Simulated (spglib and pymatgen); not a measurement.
```cif
data_Ag4Cs4N8O24
_chemical_formula_sum 'Cs4 Ag4 N8 O24'
_space_group_name_H-M_alt 'C2/m'
_space_group_IT_number 12
_space_group_name_Hall '-C 2y'
_cell_length_a 20.84798
_cell_length_b 5.76188
_cell_length_c 5.59171
_cell_angle_alpha 90.000
_cell_angle_beta 93.293
_cell_angle_gamma 90.000
loop_
_space_group_symop_operation_xyz
  'x, y, z'
  '-x, -y, -z'
  '-x, y, -z'
  'x, -y, z'
  'x+1/2, y+1/2, z'
  '-x+1/2, -y+1/2, -z'
  '-x+1/2, y+1/2, -z'
  'x+1/2, -y+1/2, z'
loop_
_atom_site_label
_atom_site_type_symbol
_atom_site_symmetry_multiplicity
_atom_site_Wyckoff_symbol
_atom_site_fract_x
_atom_site_fract_y
_atom_site_fract_z
_atom_site_occupancy
Cs1 Cs 4 i 0.09030 0.50000 0.26970 1
Ag1 Ag 4 i 0.17970 0.00000 0.81170 1
N1 N 4 i 0.24030 0.00000 0.31920 1
N2 N 4 i 0.03990 0.00000 0.76010 1
O1 O 4 i 0.27860 0.00000 0.15100 1
O2 O 4 i 0.18010 0.00000 0.27250 1
O3 O 8 j 0.42870 0.30910 0.23140 1
O4 O 4 i 0.02010 0.00000 0.25590 1
O5 O 4 i 0.26260 0.00000 0.53650 1
```

Question: What layers does a cut along (010) meet, and what is the surface unit cell?

Answer: Surface mesh 5.592 Å × 20.848 Å, angle 93.3°, area 116.38 Å². The stacking repeats (up to a lateral shift) every 2.881 Å. Layers (atoms within 0.1 Å grouped), per mesh:

```json
[
 {"layer": "1", "height (Å)": "0.00", "atoms": "Ag2 Cs2 N4 O8", "gap to next (Å)": "1.10"},
 {"layer": "2", "height (Å)": "1.10", "atoms": "O2", "gap to next (Å)": "0.68"},
 {"layer": "3", "height (Å)": "1.78", "atoms": "O2", "gap to next (Å)": "1.10"}
]
```

The structure is the DFT-relaxed one (GGA, GGA+U or r2SCAN) of Materials Project entry mp-558217. Analysis: spglib and pymatgen, 0.01 Å.
